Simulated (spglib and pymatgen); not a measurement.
Nb3SnH2: a form to analyse

An unreduced description of a crystal follows.

```cif
data_H4Nb6Sn2
_chemical_formula_sum 'H4 Nb6 Sn2'
_space_group_name_H-M_alt 'P 1'
_space_group_IT_number 1
_cell_length_a 5.45749
_cell_length_b 7.70836
_cell_length_c 9.44757
_cell_angle_alpha 35.184
_cell_angle_beta 54.714
_cell_angle_gamma 44.928
loop_
_space_group_symop_operation_xyz
  'x, y, z'
loop_
_atom_site_label
_atom_site_type_symbol
_atom_site_fract_x
_atom_site_fract_y
_atom_site_fract_z
_atom_site_occupancy
H1 H 0.07257 0.86969 0.83609 1
H2 H 0.56928 0.62539 0.33368 1
H3 H 0.82016 0.62539 0.58280 1
H4 H 0.57257 0.86969 0.83609 1
Nb1 Nb 0.06306 0.88871 0.32658 1
Nb2 Nb 0.06851 0.11821 0.84163 1
Nb3 Nb 0.83033 0.60875 0.08927 1
Nb4 Nb 0.57575 0.60875 0.84385 1
Nb5 Nb 0.56306 0.88871 0.32658 1
Nb6 Nb 0.82811 0.11821 0.58203 1
Sn1 Sn 0.32274 0.37325 0.83236 1
Sn2 Sn 0.31884 0.37325 0.33626 1
```

Task: Reduce this cell to its standard setting and name the space group.

Result: Orthorhombic, point group mm2, Pearson symbol oS24; the primitive cell holds 12 atoms. Sites, in one of the equivalent choices of origin:

Space group Ama2 (No. 40); a = 5.4575 Å, b = 7.7118 Å, c = 7.6854 Å, α = 90.00°, β = 90.00°, γ = 90.00°

```csv
atom,site,symmetry,x,y,z
Nb,4b,m..,0.2500,0.1227,0.8682
Nb,4a,..2,0.0000,0.0000,0.5082
Nb,4b,m..,0.7500,0.1298,0.1229
Sn,4b,m..,0.2500,0.2481,0.2505
H,4a,..2,0.0000,0.0000,0.9987
H,4b,m..,0.7500,0.1246,0.3765
```

Structure: Materials Project mp-1220597, relaxed with DFT. (spglib and pymatgen; tolerance 0.01 Å.)
